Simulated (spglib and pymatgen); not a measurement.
**Dy6CoTe2 in P-62m**

Space group P-62m (No. 189); a = b = 8.318 Å, c = 3.946 Å, α = β = 90.00°, γ = 120.00°

```json
[
 {"atom": "Dy", "site": "3g", "symmetry": "m2m", "x": "0.5997", "y": "0.5997", "z": "0.5000"},
 {"atom": "Dy", "site": "3f", "symmetry": "m2m", "x": "0.2343", "y": "0.2343", "z": "0.0000"},
 {"atom": "Co", "site": "1b", "symmetry": "-62m", "x": "0.0000", "y": "0.0000", "z": "0.5000"},
 {"atom": "Te", "site": "2c", "symmetry": "-6..", "x": "0.3333", "y": "0.6667", "z": "0.0000"}
]
```

Q: What layers does a cut along (101) meet, and what is the surface unit cell?

A: Surface mesh 8.318 Å × 9.206 Å, angle 116.9°, area 68.32 Å². The stacking repeats (up to a lateral shift) every 3.461 Å. Layers (atoms within 0.1 Å grouped), per mesh:

```csv
layer,height (Å),atoms,gap to next (Å)
1,0.00,Co Dy,0.58
2,0.58,Te,0.34
3,0.92,Dy,0.47
4,1.39,Dy,0.35
5,1.73,Dy,0.35
6,2.08,Dy,0.47
7,2.54,Dy,0.34
8,2.88,Te,0.58
```

The structure is the DFT-relaxed one (GGA, GGA+U or r2SCAN) of Materials Project entry mp-1079700. Analysis: spglib and pymatgen, 0.01 Å.
